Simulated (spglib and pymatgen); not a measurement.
Film: TiAl2, Cmmm (No. 65), a = 3.9109 Å, b = 12.0755 Å, c = 3.9889 Å, α = β = γ = 90.00°.

Substrate: Cu, Fm-3m (No. 225), a = b = c = 3.5774 Å, α = β = γ = 90.00°; face (111).

Find a small coincidence cell for low-index faces of TiAl2 on Cu (111), and its misfit.

This is not unique; one that fits is lattice matching after Zur and McGill, cells up to 250 Å², about 3 % in length and 1 % in angle, strain as put on the film; geometry alone, chemistry at the interface ignored.

```json
[
 {"film face": "(100)", "film meshes": "none", "substrate meshes": "–", "area (Å²)": "–", "side 1 (Å)": "–", "side 2 (Å)": "–", "angle (°)": "–", "strain 1 (%)": "–", "strain 2 (%)": "–"},
 {"film face": "(010)", "film meshes": "10", "substrate meshes": "27", "area (Å²)": "149.6", "side 1 (Å)": "7.59", "side 2 (Å)": "20.08", "angle (°)": "79.1", "strain 1 (%)": "-3.0", "strain 2 (%)": "-1.2"},
 {"film face": "(001)", "film meshes": "8", "substrate meshes": "33", "area (Å²)": "182.9", "side 1 (Å)": "7.59", "side 2 (Å)": "24.39", "angle (°)": "81.1", "strain 1 (%)": "-3.0", "strain 2 (%)": "-0.3"},
 {"film face": "(110)", "film meshes": "9", "substrate meshes": "40", "area (Å²)": "221.7", "side 1 (Å)": "10.12", "side 2 (Å)": "22.05", "angle (°)": "83.4", "strain 1 (%)": "-0.7", "strain 2 (%)": "-1.9"}
]
```

Cu: Structure: Materials Project mp-30, relaxed with DFT.

Coordinates from mp-11809 of the Materials Project (computed, not measured). Analysis: spglib and pymatgen, 0.01 Å.
